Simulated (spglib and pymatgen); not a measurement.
## Ti₂InN in P6₃/mmc

Space group P6₃/mmc (No. 194); a = b = 3.0744 Å, c = 14.0244 Å, α = β = 90.00°, γ = 120.00°

```json
[
 {"atom": "Ti", "site": "4f", "symmetry": "3m.", "x": "0.6667", "y": "0.3333", "z": "0.0799"},
 {"atom": "In", "site": "2c", "symmetry": "-6m2", "x": "0.3333", "y": "0.6667", "z": "0.2500"},
 {"atom": "N", "site": "2a", "symmetry": "-3m.", "x": "0.0000", "y": "0.0000", "z": "0.0000"}
]
```

Task: Describe the stacking of atomic layers parallel to (001) and the surface mesh of an ideal cut.

Result: Surface mesh 3.074 Å × 3.074 Å, angle 120.0°, area 8.19 Å². The stacking repeats (up to a lateral shift) every 14.024 Å. Layers (atoms within 0.1 Å grouped), per mesh:

```json
[
 {"layer": "1", "height (Å)": "0.00", "atoms": "In", "gap to next (Å)": "2.39"},
 {"layer": "2", "height (Å)": "2.39", "atoms": "Ti", "gap to next (Å)": "1.12"},
 {"layer": "3", "height (Å)": "3.51", "atoms": "N", "gap to next (Å)": "1.12"},
 {"layer": "4", "height (Å)": "4.63", "atoms": "Ti", "gap to next (Å)": "2.39"},
 {"layer": "5", "height (Å)": "7.01", "atoms": "In", "gap to next (Å)": "2.39"},
 {"layer": "6", "height (Å)": "9.40", "atoms": "Ti", "gap to next (Å)": "1.12"},
 {"layer": "7", "height (Å)": "10.52", "atoms": "N", "gap to next (Å)": "1.12"},
 {"layer": "8", "height (Å)": "11.64", "atoms": "Ti", "gap to next (Å)": "2.39"}
]
```

Structure: Materials Project mp-1025517, relaxed with DFT. (spglib and pymatgen; tolerance 0.01 Å.)
